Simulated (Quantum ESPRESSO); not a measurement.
**K3AsF6 (Fm-3m) under strain**

```yaml
crystal:
  lattice:
    - [0.00000, 4.58386, 4.58386]
    - [4.58386, 0.00000, 4.58386]
    - [4.58386, 4.58386, 0.00000]
  atoms:
    - { symbol: K, position: [0.25000, 0.25000, 0.25000] }
    - { symbol: K, position: [0.75000, 0.75000, 0.75000] }
    - { symbol: K, position: [0.50000, 0.50000, 0.50000] }
    - { symbol: As, position: [0.00000, 0.00000, 0.00000] }
    - { symbol: F, position: [0.22533, 0.22533, 0.77467] }
    - { symbol: F, position: [0.77467, 0.77467, 0.22533] }
    - { symbol: F, position: [0.77467, 0.22533, 0.22533] }
    - { symbol: F, position: [0.22533, 0.77467, 0.77467] }
    - { symbol: F, position: [0.22533, 0.77467, 0.22533] }
    - { symbol: F, position: [0.77467, 0.22533, 0.77467] }
```
The geometry is a computed Materials Project entry, not a measured one. It is K3AsF6 in Fm-3m; whether this form has been observed was not checked. Stability against distortions was not tested.

Isotropic strain: all lattice vectors are scaled together, so the volume changes by about three times as much; fractional positions kept.

Method: field gradients by PBE PAW (JTH datasets; density from pw.x of a modified build of Quantum ESPRESSO, gradients reconstructed from it by a script), 22.5 Ha, k-mesh 4×4×4 through Γ. Values are those of the named site's first atom. Cores are frozen. Against all-electron runs on small test molecules, this scheme's |Vzz| missed by +10 % on K, −8 % on As, −6 to +4 % (−29 % in KF) on F. The structure is static (0 K, no zero-point motion).

| lattice scale factor | Vzz F (a.u.) |
|---|---|
| 0.98 | 0.596 |
| 1 | 0.667 |
| 1.02 | 0.735 |
